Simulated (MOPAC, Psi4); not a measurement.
Approach curve of the dimer BCl3 ··· Na+ (SMILES ClB(Cl)Cl and [Na+]) (charge +1). Monomers: optimised at B3LYP-D3(BJ) (def2-TZVP), held rigid. Orientation: lowest of the rigid-body minima from ten starts at GFN2-xTB (searched outside a hard wall at short contacts). The monomers approach along the line of their centres of mass (distance R); nothing else relaxes. The shortest distances reach bonding range, where SAPT0 and rigid monomers are unreliable. The table gives interaction energies.

| R / Å | A | B | C |
|---|---|---|---|
| 2.82 | 9.02 | -6.72 | -1.81 |
| 3.04 | -1.50 | -11.82 | -8.34 |
| 3.27 | -8.23 | -13.26 | -10.74 |
| 3.41 | -10.44 | -13.08 | -10.98 |
| 3.77 | -11.58 | -11.06 | -9.71 |
| 4.00 | -10.36 | -9.42 | -8.39 |
| 4.52 | -6.26 | -6.13 | -5.62 |
| 5.20 | -2.59 | -3.41 | -3.25 |
| 6.27 | -0.79 | -1.50 | -1.52 |
| 7.56 | -0.38 | -0.69 | -0.73 |

Energies in kcal/mol.

**Question.** Assign the columns to these levels of theory: Psi4 with BLYP/def2-TZVP, counterpoise-corrected; MOPAC with PM6, restricted, heats of formation; DF-SCS-MP2/aug-cc-pVDZ, all electrons correlated, counterpoise-corrected (Psi4).

**Answer.** A is PM6; B is BLYP/def2-TZVP; C is SCS-MP2/aug-cc-pVDZ.
